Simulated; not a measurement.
Input (CCSD(T)/def2-SVP):

Input for the program:
```yaml
crystal:
  periodic: [false, false, false]
  atoms:
    - {symbol: W, position_ang: [-0.15665955, -0.13998518, -0.02671771]}
    - {symbol: O, position_ang: [-1.40538369, -1.25579892, -0.23968300]}
    - {symbol: Cl, position_ang: [-0.40466123, 1.98654735, -0.83841279]}
    - {symbol: Cl, position_ang: [1.74794806, -0.78623588, 1.06750540]}
basis:
  gaussian:
    orbitals: def2-SVP
magnetization: {spin_polarized: true, initial_magnetization: 2}
correlation: {method: ccsd_t, electrons: outside_noble_gas}
```

Output:

```
Functional definition: HF
integrals: 0.11 GiB planned
759 factors; integrals over basis functions are off by at most 9.1e-4 eV
mean field: 0.39 GiB planned
mean field evaluation 1: about -28837.5619 eV, gradient 3.8e1 eV
mean field evaluation 2: about -28837.7364 eV, gradient 3.9e1 eV
mean field evaluation 4: about -28844.6351 eV, gradient 3.8e0 eV
mean field evaluation 8: about -28844.9146 eV, gradient 6.1e-1 eV
mean field evaluation 16: about -28844.9811 eV, gradient 3.2e-2 eV
mean field evaluation 32: about -28844.9659 eV, gradient 3.6e-1 eV
mean field evaluation 64: about -28840.3581 eV, gradient 9.8e0 eV
mean field evaluation 96: about -28843.2669 eV, gradient 1.5e-1 eV
mean field evaluation 128: about -28842.6736 eV, gradient 8.7e-4 eV
mean field evaluation 160: about -28822.9131 eV, gradient 7.1e1 eV
mean field evaluation 192: about -28843.2671 eV, gradient 1.4e-1 eV
mean field evaluation 224: about -28842.6736 eV, gradient 9.9e-4 eV
mean field evaluation 256: about -28844.9320 eV, gradient 6.4e-1 eV
mean field evaluation 288: about -28842.6736 eV, gradient 8.6e-3 eV
mean field evaluation 320: about -28839.1187 eV, gradient 1.4e1 eV
mean field evaluation 352: about -28841.7655 eV, gradient 9.1e-2 eV
mean field -28844.98112362 eV, -1060.0335044628 hartree, gradient 3.1e-6 eV, S^2 2.149134; 7 other end points of the search recorded, 0 dependent functions left out
determinant -28844.98112362 eV, -1060.0335044628 hartree, with singles and doubles -28861.81016212 eV, -1060.6519602203 hartree
determinant -28843.26844842 eV, -1059.9705648099 hartree, with singles and doubles -28860.01915737 eV, -1060.5861420096 hartree
determinant -28842.67364916 eV, -1059.9487063401 hartree, with singles and doubles -28859.17647314 eV, -1060.5551739353 hartree
determinant -28841.80263817 eV, -1059.9166972767 hartree, with singles and doubles -28858.47388412 eV, -1060.5293542652 hartree
determinant -28841.76572873 eV, -1059.9153408799 hartree, with singles and doubles -28858.69160566 eV, -1060.5373553841 hartree
15 core orbitals not correlated
reference -28844.98112362 eV, -1060.0335044628 hartree; 14, 12 occupied and 53, 55 virtual orbitals, 759 factors
second order -16.58937412 eV of doubles, -0.00000000 eV of singles
coupled cluster: 0.35 GiB planned
cycle   1  -16.83487669 eV  change   -5.8e-3 eV  update   4.0e-3
cycle   2  -16.83378334 eV  change    1.1e-3 eV  update   2.8e-3
cycle   3  -16.83744810 eV  change   -3.7e-3 eV  update   1.9e-3
cycle   4  -16.83841425 eV  change   -9.7e-4 eV  update   5.9e-4
cycle   5  -16.84100413 eV  change   -2.6e-3 eV  update   2.8e-4
cycle   6  -16.84079698 eV  change    2.1e-4 eV  update   7.4e-5
cycle   7  -16.84083714 eV  change   -4.0e-5 eV  update   3.2e-5
cycle   8  -16.84082515 eV  change    1.2e-5 eV  update   1.2e-5
coupled cluster: 0.36 GiB planned
perturbative correction -0.69383558 eV, -0.0254979873 hartree
Total energy: -28862.51578436 eV, -1060.6778913594 hartree
```

The spin state was set by rule; other spins were not relaxed.

The determinant is spin-contaminated: <S^2> is 2.15 against 2.00 for a pure state.
